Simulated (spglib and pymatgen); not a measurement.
PrSnPd: a form to analyse

Space group Pnma (No. 62); a = 7.5847 Å, b = 4.7273 Å, c = 8.0075 Å, α = β = γ = 90.00°

```
atom  site  symmetry       x       y       z
----  ----  --------  ------  ------  ------
Pr      4c       .m.  0.0125  0.7500  0.2983
Sn      4c       .m.  0.3122  0.2500  0.4122
Pd      4c       .m.  0.1987  0.2500  0.0839
```

List the strongest reflections for neutron radiation (λ = 1.5401 Å).

Simulated powder pattern, neutron, λ = 1.5401 Å (kinematic, ideal powder, no thermal factors, coherent scattering alone; the 30 strongest lines at most, above 1 %, up to 2θ = 90°):

```csv
2θ (°),d (Å),I/Imax (%),hkl
31.53,2.834,52,(112)
32.22,2.775,100,(211)
32.48,2.753,39,(202)
37.25,2.411,51,(301)
38.03,2.364,63,(020)
38.70,2.324,98,(013)
45.73,1.982,26,(213)
46.57,1.948,30,(312)
50.86,1.793,35,(222)
54.29,1.688,53,(321)
58.87,1.567,15,(105)
62.22,1.490,15,(501)
62.26,1.490,67,(314)
64.67,1.440,15,(132)
65.08,1.432,30,(231)
65.84,1.417,16,(224)
69.05,1.359,56,(512)
69.15,1.357,38,(033)
72.26,1.306,23,(125)
74.13,1.278,13,(233)
74.76,1.268,14,(332)
75.29,1.261,24,(521)
75.42,1.259,16,(206)
81.32,1.182,20,(040)
83.00,1.162,17,(026)
87.39,1.115,15,(620)
87.66,1.112,44,(334)
87.74,1.111,28,(226)+(135)
87.80,1.110,21,(613)
88.73,1.101,28,(505)
```

The structure is the DFT-relaxed one (GGA, GGA+U or r2SCAN) of Materials Project entry mp-22645. Analysis: spglib and pymatgen, 0.01 Å.
